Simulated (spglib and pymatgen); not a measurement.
# Fe(BW)2: one structure

Space group Immm (No. 71); a = 3.152 Å, b = 4.563 Å, c = 7.099 Å, α = 90.00°, β = 90.00°, γ = 90.00°

| atom | site | symmetry | x | y | z |
|---|---|---|---|---|---|
| Fe | 2a | mmm | 0.0000 | 0.0000 | 0.0000 |
| B | 4h | m2m | 0.0000 | 0.2066 | 0.5000 |
| W | 4j | mm2 | 0.0000 | 0.5000 | 0.2032 |

Problem. List the strongest reflections for Mo Kα radiation (λ = 0.71073 Å).

Solution. Simulated powder pattern, Mo Kα, λ = 0.71073 Å (kinematic, ideal powder, no thermal factors, no anomalous dispersion; the 30 strongest lines at most, above 1 %, up to 2θ = 45°):

| 2θ (°) | I/Imax (%) | hkl |
|---|---|---|
| 11.49 | 35 | (002) |
| 14.17 | 19 | (101) |
| 15.75 | 59 | (110) |
| 17.92 | 40 | (020) |
| 19.48 | 43 | (013) |
| 19.54 | 100 | (112) |
| 21.34 | 20 | (022) |
| 21.65 | 16 | (103) |
| 22.92 | 15 | (121) |
| 23.10 | 5.3 | (004) |
| 26.06 | 16 | (200) |
| 28.24 | 13 | (123) |
| 28.57 | 7.4 | (202) |
| 30.07 | 12 | (130) |
| 30.39 | 11 | (015) |
| 31.81 | 16 | (220) |
| 31.86 | 15 | (105) |
| 32.25 | 11 | (033) |
| 32.29 | 22 | (132) |
| 32.75 | 19 | (213) |
| 33.93 | 11 | (222) |
| 36.30 | 5.5 | (040) |
| 36.80 | 21 | (125) |
| 40.05 | 4.2 | (035) |
| 40.46 | 8.9 | (215) |
| 40.62 | 4.2 | (310) |
| 41.92 | 9.0 | (233) |
| 42.07 | 5.2 | (017) |
| 42.35 | 9.5 | (312) |
| 42.66 | 4.2 | (143) |

Coordinates from mp-1068296 of the Materials Project (computed, not measured). (spglib and pymatgen; tolerance 0.01 Å.)
